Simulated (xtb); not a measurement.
C3H12BN, charge -1, doublet, at the geometry of the source list (a state made from the parent by changing its charge; the spin is typed, not shown lowest); GFN1-xTB (xtb).

xtb was given this input:
```
$ xtb mol.xyz --gfn 1 --chrg -1 --uhf 1 --etemp 1000 --json

# file mol.xyz
17

B      0.73750000     1.03520000     0.98470000
H      1.90450000     0.92400000     0.77220000
H      0.32390000     2.11630000     0.70250000
H      0.44290000     0.70950000     2.09220000
C      0.28370000     0.31700000    -1.41040000
N     -0.02000000    -0.02810000    -0.02680000
C     -1.46080000     0.04080000     0.18640000
C      0.44840000    -1.38070000     0.25100000
H     -0.19710000    -0.37960000    -2.10670000
H      1.36090000     0.29130000    -1.56150000
H     -0.06310000     1.32760000    -1.61550000
H     -1.68590000    -0.21350000     1.22000000
H     -1.99290000    -0.64740000    -0.48030000
H     -1.80510000     1.05680000     0.00480000
H     -0.04610000    -2.11190000    -0.39860000
H      1.52390000    -1.43000000     0.09490000
H      0.24530000    -1.62730000     1.29110000
```

Output, abridged:

```
   ID    Z sym.   atoms
    1    5 B      1
    2    1 H      2-4, 9-17
    3    6 C      5, 7, 8
    4    7 N      6

           -------------------------------------------------
          |                Calculation Setup                |
           -------------------------------------------------

           -------------------------------------------------
          |                 G F N 1 - x T B                 |
           -------------------------------------------------

          ...................................................
          :                      SETUP                      :
          :.................................................:
          :  # basis functions                  44          :
          :  # atomic orbitals                  44          :
          :  # shells                           34          :
          :  # electrons                        33          :
          :  # halogen bonds                     0          :
          :  max. iterations                   250          :
          :  Hamiltonian                  GFN1-xTB          :
          :  restarted?                      false          :
          :  GBSA solvation                  false          :
          :  PC potential                    false          :
          :  electronic temp.         1000.0000000     K    :
          :  accuracy                    1.0000000          :
          :  -> integral cutoff          0.2500000E+02      :
          :  -> integral neglect         0.1000000E-07      :
          :  -> SCF convergence          0.1000000E-05 Eh   :
          :  -> wf. convergence          0.2000000E-04 e    :
          :  Broyden damping             0.4000000          :
          :  net charge                         -1          :
          :  unpaired electrons                  1          :
          ...................................................

 iter      E             dE          RMSdq      gap      omega  full diag
   1    -17.5171847 -0.175172E+02  0.749E+00    0.00       0.0  T
   2    -17.6200367 -0.102852E+00  0.448E+00    0.00       1.0  T
   3    -17.6222404 -0.220369E-02  0.116E+00    0.00       1.0  T
   4    -17.6242274 -0.198706E-02  0.195E-01    0.00       1.0  T
   5    -17.6241782  0.492585E-04  0.755E-02    0.02       1.0  T
   6    -17.6234003  0.777843E-03  0.132E-01    0.01       1.0  T
   7    -17.6244541 -0.105375E-02  0.130E-02    0.00       1.9  T
   8    -17.6244548 -0.708041E-06  0.871E-03    0.00       2.8  T
   9    -17.6244594 -0.458992E-05  0.114E-03    0.00      21.3  T
  10    -17.6244594 -0.145035E-07  0.261E-04    0.00      92.8  T
  11    -17.6244594 -0.129646E-09  0.546E-05    0.00     444.1  T
  12    -17.6244594 -0.422560E-10  0.196E-05    0.00    1238.4  T

   *** convergence criteria satisfied after 12 iterations ***

         :::::::::::::::::::::::::::::::::::::::::::::::::::::
         ::                     SUMMARY                     ::
         :::::::::::::::::::::::::::::::::::::::::::::::::::::
         :: total energy             -17.414054434318 Eh    ::
         :: gradient norm              0.029731639968 Eh/a0 ::
         :: HOMO-LUMO gap              0.000045471018 eV    ::
         ::.................................................::
         :: SCC energy               -17.624459381388 Eh    ::
         :: -> electrostatic           0.101901836641 Eh    ::
         :: repulsion energy           0.216660849196 Eh    ::
         :: dispersion energy         -0.006255902126 Eh    ::
         :: halogen bond corr.         0.000000000000 Eh    ::
         :: add. restraining           0.000000000000 Eh    ::
         :: total charge              -1.000000000000 e     ::
         :::::::::::::::::::::::::::::::::::::::::::::::::::::

           -------------------------------------------------
          |                Property Printout                |
           -------------------------------------------------

    * Orbital Energies and Occupations

         #    Occupation            Energy/Eh            Energy/eV
      -------------------------------------------------------------
         1        2.0000           -0.5954362             -16.2026
       ...           ...                  ...                  ...
         5        2.0000           -0.3922645             -10.6741
         6        2.0000           -0.3702758             -10.0757
         7        2.0000           -0.3702718             -10.0756
         8        2.0000           -0.3301618              -8.9842
         9        2.0000           -0.3301576              -8.9840
        10        2.0000           -0.3272816              -8.9058
        11        2.0000           -0.3098334              -8.4310
        12        2.0000           -0.3028873              -8.2420
        13        2.0000           -0.3028761              -8.2417
        14        2.0000           -0.2565014              -6.9798
        15        2.0000           -0.2276733              -6.1953
        16        2.0000           -0.2276662              -6.1951
        17        0.3554            0.0614872               1.6732 (HOMO)
        18        0.3553            0.0614889               1.6732 (LUMO)
        19        0.2893            0.0624492               1.6993
        20        0.0000            0.0958544               2.6083
        21                          0.1129579               3.0737
        22                          0.1129618               3.0738
        23                          0.1363952               3.7115
        24                          0.1363981               3.7116
        25                          0.1387424               3.7754
        26                          0.1534963               4.1768
        27                          0.1776140               4.8331
        28                          0.1776184               4.8332
       ...                                ...                  ...
        44                          0.6703297              18.2406
      -------------------------------------------------------------
                  HL-Gap            0.0000017 Eh            0.0000 eV
             Fermi-level           -0.0117436 Eh           -0.3196 eV

  Mulliken/CM5 charges         n(s)   n(p)   n(d)
     1B     0.01156 -0.31759   0.872  2.116  0.000
     2H    -0.15686 -0.04708   1.157  0.000  0.000
     3H    -0.15687 -0.04710   1.157  0.000  0.000
     4H    -0.15686 -0.04709   1.157  0.000  0.000
     5C     0.07247 -0.01533   1.003  2.925  0.000
     6N    -0.08420 -0.39014   1.480  3.604  0.000
     7C     0.07245 -0.01537   1.003  2.925  0.000
     8C     0.07245 -0.01538   1.003  2.925  0.000
     9H    -0.09382 -0.03253   1.094  0.000  0.000
    10H    -0.06527 -0.00103   1.065  0.000  0.000
    11H    -0.06563 -0.00142   1.066  0.000  0.000
    12H    -0.06564 -0.00143   1.066  0.000  0.000
    13H    -0.09382 -0.03254   1.094  0.000  0.000
    14H    -0.06526 -0.00102   1.065  0.000  0.000
    15H    -0.09381 -0.03252   1.094  0.000  0.000
    16H    -0.06563 -0.00141   1.066  0.000  0.000
    17H    -0.06525 -0.00103   1.065  0.000  0.000

Wiberg/Mayer (AO) data.
largest (>0.10) Wiberg bond orders for each atom

 ---------------------------------------------------------------------------
     #   Z sym  total        # sym  WBO       # sym  WBO       # sym  WBO
 ---------------------------------------------------------------------------
     1   5 B    3.628 --     2 H    0.958     4 H    0.958     3 H    0.958
                             6 N    0.704
     2   1 H    0.982 --     1 B    0.958
     3   1 H    0.982 --     1 B    0.958
     4   1 H    0.982 --     1 B    0.958
     5   6 C    3.913 --    11 H    0.974    10 H    0.974     9 H    0.970
                             6 N    0.956
     6   7 N    3.570 --     5 C    0.956     7 C    0.956     8 C    0.956
                             1 B    0.704
     7   6 C    3.913 --    12 H    0.974    14 H    0.974    13 H    0.970
                             6 N    0.956
     8   6 C    3.913 --    16 H    0.974    17 H    0.974    15 H    0.970
                             6 N    0.956
     9   1 H    1.041 --     5 C    0.970
    10   1 H    1.050 --     5 C    0.974
    11   1 H    1.050 --     5 C    0.974
    12   1 H    1.050 --     7 C    0.974
    13   1 H    1.041 --     7 C    0.970
    14   1 H    1.050 --     7 C    0.974
    15   1 H    1.041 --     8 C    0.970
    16   1 H    1.050 --     8 C    0.974
    17   1 H    1.050 --     8 C    0.974
 ---------------------------------------------------------------------------

Topologies differ in total number of bonds
Writing topology from bond orders to xtbtopo.mol

 dipole moment from electron density (au)
     X       Y       Z
  -0.5580  -0.7834  -0.7452  total (Debye):    3.093

           -------------------------------------------------
          | TOTAL ENERGY              -17.414054434318 Eh   |
          | GRADIENT NORM               0.029731639968 Eh/α |
          | HOMO-LUMO GAP               0.000045471018 eV   |
           -------------------------------------------------

normal termination of xtb
```
